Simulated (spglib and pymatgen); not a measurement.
Space group Pmmm (No. 47); a = 4.2571 Å, b = 4.2777 Å, c = 15.2116 Å, α = β = γ = 90.00°

```csv
atom,site,symmetry,x,y,z
Pr,1d,mmm,0.5000,0.0000,0.5000
Pr,2q,mm2,0.0000,0.0000,0.2481
Ga,2t,mm2,0.5000,0.5000,0.1825
Ga,2t,mm2,0.5000,0.5000,0.3417
Ga,2r,mm2,0.0000,0.5000,0.4193
Ga,2r,mm2,0.0000,0.5000,0.0840
Ga,2s,mm2,0.5000,0.0000,0.0838
Ni,1a,mmm,0.0000,0.0000,0.0000
```

Problem. How many optical modes are there at Γ, of which symmetry, and which show in IR and Raman spectra?

Solution. Point group mmm, 14 atoms in the primitive cell, 42 modes. Γ = 6Ag + 6B2g + 6B3g + 8B1u + 8B2u + 8B3u. Acoustic: B1u + B2u + B3u. IR active: 7B1u + 7B2u + 7B3u. Raman active: 6Ag + 6B2g + 6B3g. Silent: none. (Labels as in phonopy's character tables, standard setting.)

Problem. State what symmetry allows for the dielectric, piezoelectric and elastic tensors.

Solution. 
- Point group: mmm
- Centre of inversion: yes
- Chiral (Sohncke) group: no
- Spontaneous polarisation: forbidden
- Dielectric tensor: 3 independent; non-zero ε11, ε22, ε33
- Piezoelectric tensor: all zero
- Elastic tensor: 9 independent; non-zero C11, C12, C13, C22, C23, C33, C44, C55, C66

(Cartesian frame: a along x, b in the xy plane; Voigt indices.)

Coordinates from mp-632810 of the Materials Project (computed, not measured). (spglib and pymatgen; tolerance 0.01 Å.)
